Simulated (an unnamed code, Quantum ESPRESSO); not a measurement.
# Ballistic transmission: C4 chain between two Zn chains, part 2 of 4

How well does the junction conduct in the ballistic limit? It is: C4 chain between two Zn chains.

Quantum ESPRESSO 7.5; plane-wave DFT, PBE, GBRV ultrasoft pseudopotentials; cross-check by the unnamed code with PAW datasets.

So far. Step 2 (Ground state): The run needed 23 iterations to bring the estimated error under 1e-07 Ry; the largest force on any atom, held or free, is 1.30 eV/Å.

## Step 3: The open system

Level of this step: transmission by pwcond, lead and junction from one cell; plane-wave DFT, PBE, GBRV ultrasoft pseudopotentials (Quantum ESPRESSO).

prefixt takes both regions from one run: the lead from 0 to bdl, the scattering region from bdl to bds (units of alat). ikind = 1 puts the same lead on both sides. The program's T_tot counts both spins in a run without spin; the tables below give T per spin.

Contents of cond.in:

```
&inputcond
  outdir = './out'
  prefixt = 'scf'
  tran_file = 'cond.dat'
  bdl = 0.6933333333
  bds = 4.8157333333
  ikind = 1
  ewind = 4.0
  epsproj = 1e-05
  nz1 = 7
  energy0 = 2.0
  denergy = -0.1
/
1
  0.00000000 0.00000000 1.00000000
41
```

Launch:

```console
> OMP_NUM_THREADS=1 mpirun -n 4 pwcond.x -in cond.in > cond.out
```

What it wrote:

```text
[banner, memory and clock lines left out]
Program PWCOND v.7.5 starts

          URL

     ./out/scf.save/

     IMPORTANT: XC functional enforced from input :
     Exchange-correlation= PBE
                           (   1   4   3   4   0   0   0)
     Any further DFT definition will be discarded
     Please, verify this is what you really want

     negative rho (up, down):  2.175E-04 0.000E+00
     Reading collected, re-writing distributed wavefunctions

===== INPUT FILE containing all the regions =====

     GEOMETRY:

     lattice parameter (alat)  =      14.1729  a.u.
     the volume                =   13710.1694 (a.u.)^3
     the cross section         =     200.8724 (a.u.)^2
     l of the unit cell        =       4.8157 (alat)
     number of atoms/cell      =           16
     number of atomic types    =            2

     crystal axes: (cart. coord. in units of alat)
               a(1) = (  1.0000  0.0000  0.0000 )
               a(2) = (  0.0000  1.0000  0.0000 )
               a(3) = (  0.0000  0.0000  4.8157 )

   Cartesian axes

     site n.     atom                  positions (alat units)
          1        Zn     tau(  1)=(  0.5000  0.5000  4.8157  )
          2        Zn     tau(  2)=(  0.5000  0.5000  0.3467  )
          3        Zn     tau(  3)=(  0.5000  0.5000  0.6933  )
          4        Zn     tau(  4)=(  0.5000  0.5000  1.0400  )
          5        Zn     tau(  5)=(  0.5000  0.5000  1.3867  )
          6        Zn     tau(  6)=(  0.5000  0.5000  1.7333  )
          7        C      tau(  7)=(  0.5000  0.5000  1.9812  )
          8        C      tau(  8)=(  0.5000  0.5000  2.1452  )
          9        C      tau(  9)=(  0.5000  0.5000  2.3239  )
         10        C      tau( 10)=(  0.5000  0.5000  2.4879  )
         11        Zn     tau( 11)=(  0.5000  0.5000  2.7357  )
         12        Zn     tau( 12)=(  0.5000  0.5000  3.0824  )
         13        Zn     tau( 13)=(  0.5000  0.5000  3.4291  )
         14        Zn     tau( 14)=(  0.5000  0.5000  3.7757  )
         15        Zn     tau( 15)=(  0.5000  0.5000  4.1224  )
         16        Zn     tau( 16)=(  0.5000  0.5000  4.4691  )

     nr1s                      =           54
     nr2s                      =           54
     nr3s                      =          256
     nr1sx                     =           54
     nr2sx                     =           54
     nr3sx                     =          256
     nr1                       =           60
     nr2                       =           60
     nr3                       =          288
     nr1x                      =           60
     nr2x                      =           60
     nr3x                      =          288

 _______________________________
  Radii of nonlocal spheres:

     type       ibeta     ang. mom.          radius (alat units)
       Zn         1         0                    0.1284
       Zn         2         0                    0.1284
       Zn         3         1                    0.1284
       Zn         4         1                    0.1284
       Zn         5         2                    0.1284
       Zn         6         2                    0.1284
       C          1         0                    0.0930
       C          2         0                    0.0930
       C          3         1                    0.0930
       C          4         1                    0.0930
----- General information -----

--- T calc. with identical leads (ikind=1) ---

     nrx                       =           54
     nry                       =           54
     nz1                       =            7

     energy0               =         2.0E+00
     denergy               =        -1.0E-01
     nenergy               =         41
     ecut2d                =         3.4E+01
     ewind                 =         4.0E+00
     epsproj               =         1.0E-05

     number of k_|| points=    1
                       cryst. coord.
        k(    1) = (   0.0000000   0.0000000), wk =   1.0000000
----- Information about left/right lead -----

     nocros                   =           18
     noins                    =           18
     norb                     =           54
     norbf                    =          230
     nrz                      =           37

      iorb      type   ibeta   ang. mom.   m       position (alat)
        1        1       1        0        1   taunew(   1)=(  0.5000  0.5000  0.0000)
        2        1       2        0        1   taunew(   2)=(  0.5000  0.5000  0.0000)
        3        1       3        1        1   taunew(   3)=(  0.5000  0.5000  0.0000)
        4        1       3        1        2   taunew(   4)=(  0.5000  0.5000  0.0000)
        5        1       3        1        3   taunew(   5)=(  0.5000  0.5000  0.0000)
        6        1       4        1        1   taunew(   6)=(  0.5000  0.5000  0.0000)
        7        1       4        1        2   taunew(   7)=(  0.5000  0.5000  0.0000)
        8        1       4        1        3   taunew(   8)=(  0.5000  0.5000  0.0000)
        9        1       5        2        1   taunew(   9)=(  0.5000  0.5000  0.0000)
       10        1       5        2        2   taunew(  10)=(  0.5000  0.5000  0.0000)
       11        1       5        2        3   taunew(  11)=(  0.5000  0.5000  0.0000)
       12        1       5        2        4   taunew(  12)=(  0.5000  0.5000  0.0000)
       13        1       5        2        5   taunew(  13)=(  0.5000  0.5000  0.0000)
       14        1       6        2        1   taunew(  14)=(  0.5000  0.5000  0.0000)
       15        1       6        2        2   taunew(  15)=(  0.5000  0.5000  0.0000)
       16        1       6        2        3   taunew(  16)=(  0.5000  0.5000  0.0000)
       17        1       6        2        4   taunew(  17)=(  0.5000  0.5000  0.0000)
       18        1       6        2        5   taunew(  18)=(  0.5000  0.5000  0.0000)
       19        1       1        0        1   taunew(  19)=(  0.5000  0.5000  0.3467)
       20        1       2        0        1   taunew(  20)=(  0.5000  0.5000  0.3467)
       21        1       3        1        1   taunew(  21)=(  0.5000  0.5000  0.3467)
       22        1       3        1        2   taunew(  22)=(  0.5000  0.5000  0.3467)
       23        1       3        1        3   taunew(  23)=(  0.5000  0.5000  0.3467)
       24        1       4        1        1   taunew(  24)=(  0.5000  0.5000  0.3467)
       25        1       4        1        2   taunew(  25)=(  0.5000  0.5000  0.3467)
       26        1       4        1        3   taunew(  26)=(  0.5000  0.5000  0.3467)
       27        1       5        2        1   taunew(  27)=(  0.5000  0.5000  0.3467)
[...]
227        1       6        2        2   taunew( 227)=(  0.5000  0.5000  4.1224)
      228        1       6        2        3   taunew( 228)=(  0.5000  0.5000  4.1224)
      229        1       6        2        4   taunew( 229)=(  0.5000  0.5000  4.1224)
      230        1       6        2        5   taunew( 230)=(  0.5000  0.5000  4.1224)
 ngper, shell number =          545          70
 ngper, n2d =          545         147
---  E-Ef =    2.0000000  k =    0.0000000   0.0000000
---  ie =          1  ik =          1
 Nchannels of the left tip =            4
 Right moving states:
   k1(2pi/a)   k2(2pi/a)   E-Ef (eV)
   0.1366884  -0.0000097   2.0000000
   0.1838643  -0.0000005   2.0000000
  -0.4538520  -0.0000079   2.0000000
  -0.4538520  -0.0000079   2.0000000
 Left moving states:
   k1(2pi/a)   k2(2pi/a)   E-Ef (eV)
  -0.1366884  -0.0000097   2.0000000
  -0.1838643  -0.0000005   2.0000000
   0.4538520  -0.0000079   2.0000000
   0.4538520  -0.0000079   2.0000000

 to transmit
 Band j to band i transmissions and reflections:
    j         i     |T_ij|^2    |R_ij|^2

    1 -->     1     0.00060     0.99403
    1 -->     2     0.00001     0.00536
    1 -->     3     0.00000     0.00000
    1 -->     4     0.00000     0.00000
   Total T_j, R_j =    0.00061  0.99939

    2 -->     1     0.00001     0.00536
    2 -->     2     0.00001     0.99462
    2 -->     3     0.00000     0.00000
    2 -->     4     0.00000     0.00000
   Total T_j, R_j =    0.00002  0.99998

    3 -->     1     0.00000     0.00000
    3 -->     2     0.00000     0.00000
    3 -->     3     0.94034     0.05936
    3 -->     4     0.00000     0.00030
   Total T_j, R_j =    0.94034  0.05966

    4 -->     1     0.00000     0.00000
    4 -->     2     0.00000     0.00000
    4 -->     3     0.00000     0.00030
    4 -->     4     0.94034     0.05936
   Total T_j, R_j =    0.94034  0.05966

E-Ef(ev), T(x2 spins) =    2.0000000   3.7626123
---  E-Ef =    1.9000000  k =    0.0000000   0.0000000
---  ie =          2  ik =          1
 Nchannels of the left tip =            4
 Right moving states:
   k1(2pi/a)   k2(2pi/a)   E-Ef (eV)
   0.1241678  -0.0000004   1.9000000
   0.1291075  -0.0000099   1.9000000
  -0.4698406  -0.0000080   1.9000000
  -0.4698406  -0.0000080   1.9000000
 Left moving states:
   k1(2pi/a)   k2(2pi/a)   E-Ef (eV)
  -0.1241676  -0.0000004   1.9000000
  -0.1291078  -0.0000099   1.9000000
   0.4698406  -0.0000080   1.9000000
   0.4698406  -0.0000080   1.9000000

 to transmit
 Band j to band i transmissions and reflections:
    j         i     |T_ij|^2    |R_ij|^2

    1 -->     1     0.00000     0.99998
    1 -->     2     0.00000     0.00001
    1 -->     3     0.00000     0.00000
    1 -->     4     0.00000     0.00000
   Total T_j, R_j =    0.00000  1.00000

    2 -->     1     0.00000     0.00001
    2 -->     2     0.00064     0.99934
    2 -->     3     0.00000     0.00000
    2 -->     4     0.00000     0.00000
   Total T_j, R_j =    0.00065  0.99935

    3 -->     1     0.00000     0.00000
    3 -->     2     0.00000     0.00000
    3 -->     3     0.95160     0.04811
    3 -->     4     0.00000     0.00029
   Total T_j, R_j =    0.95160  0.04840

    4 -->     1     0.00000     0.00000
    4 -->     2     0.00000     0.00000
    4 -->     3     0.00000     0.00029
    4 -->     4     0.95159     0.04812
   Total T_j, R_j =    0.95159  0.04841

E-Ef(ev), T(x2 spins) =    1.9000000   3.8076884
---  E-Ef =    1.8000000  k =    0.0000000   0.0000000
---  ie =          3  ik =          1
 Nchannels of the left tip =            3
 Right moving states:
   k1(2pi/a)   k2(2pi/a)   E-Ef (eV)
   0.1214662  -0.0000098   1.8000000
  -0.4862551  -0.0000082   1.8000000
  -0.4862551  -0.0000082   1.8000000
 Left moving states:
   k1(2pi/a)   k2(2pi/a)   E-Ef (eV)
  -0.1214663  -0.0000098   1.8000000
   0.4862567  -0.0000082   1.8000000
   0.4862567  -0.0000082   1.8000000

 to transmit
 Band j to band i transmissions and reflections:
    j         i     |T_ij|^2    |R_ij|^2

    1 -->     1     0.00067     0.99933
    1 -->     2     0.00000     0.00000
    1 -->     3     0.00000     0.00000
   Total T_j, R_j =    0.00067  0.99933

    2 -->     1     0.00000     0.00000
    2 -->     2     0.96751     0.03224
    2 -->     3     0.00000     0.00025
   Total T_j, R_j =    0.96751  0.03249

    3 -->     1     0.00000     0.00000
    3 -->     2     0.00000     0.00025
    3 -->     3     0.96751     0.03224
   Total T_j, R_j =    0.96751  0.03249

E-Ef(ev), T(x2 spins) =    1.8000000   3.8713832
[... further energies and points left out ...]
---  E-Ef =   -1.8000000  k =    0.0000000   0.0000000
---  ie =         39  ik =          1
 Nchannels of the left tip =            1
 Right moving states:
   k1(2pi/a)   k2(2pi/a)   E-Ef (eV)
  -0.1897403  -0.0000101  -1.8000000
 Left moving states:
   k1(2pi/a)   k2(2pi/a)   E-Ef (eV)
   0.1897403  -0.0000101  -1.8000000

 to transmit
 Band j to band i transmissions and reflections:
    j         i     |T_ij|^2    |R_ij|^2

    1 -->     1     0.00075     0.99925
   Total T_j, R_j =    0.00075  0.99925

E-Ef(ev), T(x2 spins) =   -1.8000000   0.0014961
---  E-Ef =   -1.9000000  k =    0.0000000   0.0000000
---  ie =         40  ik =          1
 Nchannels of the left tip =            1
 Right moving states:
   k1(2pi/a)   k2(2pi/a)   E-Ef (eV)
  -0.2003737  -0.0000101  -1.9000000
 Left moving states:
   k1(2pi/a)   k2(2pi/a)   E-Ef (eV)
   0.2003737  -0.0000101  -1.9000000

 to transmit
 Band j to band i transmissions and reflections:
    j         i     |T_ij|^2    |R_ij|^2

    1 -->     1     0.00076     0.99924
   Total T_j, R_j =    0.00076  0.99924

E-Ef(ev), T(x2 spins) =   -1.9000000   0.0015279
---  E-Ef =   -2.0000000  k =    0.0000000   0.0000000
---  ie =         41  ik =          1
 Nchannels of the left tip =            1
 Right moving states:
   k1(2pi/a)   k2(2pi/a)   E-Ef (eV)
  -0.2111586  -0.0000101  -2.0000000
 Left moving states:
   k1(2pi/a)   k2(2pi/a)   E-Ef (eV)
   0.2111586  -0.0000101  -2.0000000

 to transmit
 Band j to band i transmissions and reflections:
    j         i     |T_ij|^2    |R_ij|^2

    1 -->     1     0.00078     0.99922
   Total T_j, R_j =    0.00078  0.99922

E-Ef(ev), T(x2 spins) =   -2.0000000   0.0015630
   T_tot     2.00000      0.37626E+01
   T_tot     1.90000      0.38077E+01
   T_tot     1.80000      0.38714E+01
   T_tot     1.70000      0.37613E+01
   T_tot     1.60000      0.39551E+01
   T_tot     1.50000      0.40000E+01
   T_tot     1.40000      0.39708E+01
   T_tot     1.30000      0.38239E+01
   T_tot     1.20000      0.35216E+01
   T_tot     1.10000      0.30370E+01
   T_tot     1.00000      0.23708E+01
   T_tot     0.90000      0.16159E+01
   T_tot     0.80000      0.95266E+00
   T_tot     0.70000      0.49560E+00
   T_tot     0.60000      0.22837E+00
   T_tot     0.50000      0.88384E-01
   T_tot     0.40000      0.27110E-01
   T_tot     0.30000      0.62918E-02
   T_tot     0.20000      0.22467E-03
   T_tot     0.10000      0.00000E+00
   T_tot    -0.00000      0.00000E+00
   T_tot    -0.10000      0.56705E-03
   T_tot    -0.20000      0.84281E-03
   T_tot    -0.30000      0.99245E-03
   T_tot    -0.40000      0.10846E-02
   T_tot    -0.50000      0.11471E-02
   T_tot    -0.60000      0.11929E-02
   T_tot    -0.70000      0.12288E-02
   T_tot    -0.80000      0.12586E-02
   T_tot    -0.90000      0.12845E-02
   T_tot    -1.00000      0.13080E-02
   T_tot    -1.10000      0.13301E-02
   T_tot    -1.20000      0.13515E-02
   T_tot    -1.30000      0.13727E-02
   T_tot    -1.40000      0.13943E-02
   T_tot    -1.50000      0.14170E-02
   T_tot    -1.60000      0.14411E-02
   T_tot    -1.70000      0.14673E-02
   T_tot    -1.80000      0.14961E-02
   T_tot    -1.90000      0.15279E-02
   T_tot    -2.00000      0.15630E-02

Note: The following floating-point exceptions are signalling: IEEE_UNDERFLOW_FLAG
Note: The following floating-point exceptions are signalling: IEEE_UNDERFLOW_FLAG
Note: The following floating-point exceptions are signalling: IEEE_UNDERFLOW_FLAG
Note: The following floating-point exceptions are signalling: IEEE_UNDERFLOW_FLAG
```

The run finished, but its numbers are not taken as the system's. The fault: a transmission that the second code doesn't bear out within a factor of two.

(Continued in part 3 of 4.)

[Logs are printed without paths, hosts, clocks, repeated set-up lines and the standing remarks that a program may print on its own settings, such as how far it seeks lower states.]

[Hosts, paths, dates, database ids (printed as entryN), source tags and the programs' standing remarks are cut or masked in the printed files.]

[Maps of the electrostatic potential energy from the unnamed code leave out the sawtooth potential of an applied field or a dipole correction, so their vacuum need not be flat; planar profiles and work functions include it.]
